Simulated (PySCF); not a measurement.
Gas-phase reaction: 2 ZnCH₃ + CH₄ = 2 ZnH₂ + C₃H₆ (cyclic)

Energies from PySCF, thermal terms from the rigid-rotor harmonic-oscillator model, ideal gas at 1 bar. † marks an energy on the PBE0/def2-TZVP geometry and frequencies; other levels use their own. MP2 and CCSD(T) freeze the core. 6-31G* has spherical d functions here. Open shells (unrestricted): ZnCH₃ (multiplicity 2); the rest are closed-shell singlets. B3LYP is the form with VWN-RPA correlation. Zn: all electrons, no relativistic terms. ZnCH₃, ZnH₂: computed as isolated molecules; such fragments, hydroxides, amides, oligomers or adducts are transient or little studied in the gas. MP2 isn't extrapolated to the basis-set limit; its ΔH°(298 K) is -7.7 kJ in def2-SVP and 1.5 kJ in def2-TZVPP. CCSD(T) isn't extrapolated to the basis-set limit; its ΔH°(298 K) is -1.8 kJ in def2-SVP and 8.9 kJ in def2-TZVPP. The harmonic model lacks anharmonicity and excited electronic states, which grow with temperature; levels with a mode under 35 cm⁻¹ are left out.

ΔH° and ΔS° at 298 K: B3LYP/def2-TZVP† 26 kJ, -56 J/K; CCSD(T)/def2-TZVPP† 9 kJ, -56 J/K; HF/6-31G* 104 kJ, -51 J/K; HF/def2-TZVP† 77 kJ, -56 J/K; MP2/def2-SVP† -8 kJ, -56 J/K.

Q: With the heat capacities included, give log10 K (1 bar) at 800, 1200, 1400, 1600, 1800 K from B3LYP/def2-TZVP†, CCSD(T)/def2-TZVPP†, HF/6-31G*, HF/def2-TZVP†, MP2/def2-SVP†.

A: 
```json
[
 {"T (K)": "800", "B3LYP/def2-TZVP†": "-4.6", "CCSD(T)/def2-TZVPP†": "-3.5", "HF/6-31G*": "-9.3", "HF/def2-TZVP†": "-7.9", "MP2/def2-SVP†": "-2.4"},
 {"T (K)": "1200", "B3LYP/def2-TZVP†": "-3.9", "CCSD(T)/def2-TZVPP†": "-3.1", "HF/6-31G*": "-6.8", "HF/def2-TZVP†": "-6.1", "MP2/def2-SVP†": "-2.4"},
 {"T (K)": "1400", "B3LYP/def2-TZVP†": "-3.6", "CCSD(T)/def2-TZVPP†": "-3.0", "HF/6-31G*": "-6.1", "HF/def2-TZVP†": "-5.5", "MP2/def2-SVP†": "-2.3"},
 {"T (K)": "1600", "B3LYP/def2-TZVP†": "-3.4", "CCSD(T)/def2-TZVPP†": "-2.8", "HF/6-31G*": "-5.5", "HF/def2-TZVP†": "-5.1", "MP2/def2-SVP†": "-2.3"},
 {"T (K)": "1800", "B3LYP/def2-TZVP†": "-3.2", "CCSD(T)/def2-TZVPP†": "-2.7", "HF/6-31G*": "-5.0", "HF/def2-TZVP†": "-4.7", "MP2/def2-SVP†": "-2.2"}
]
```
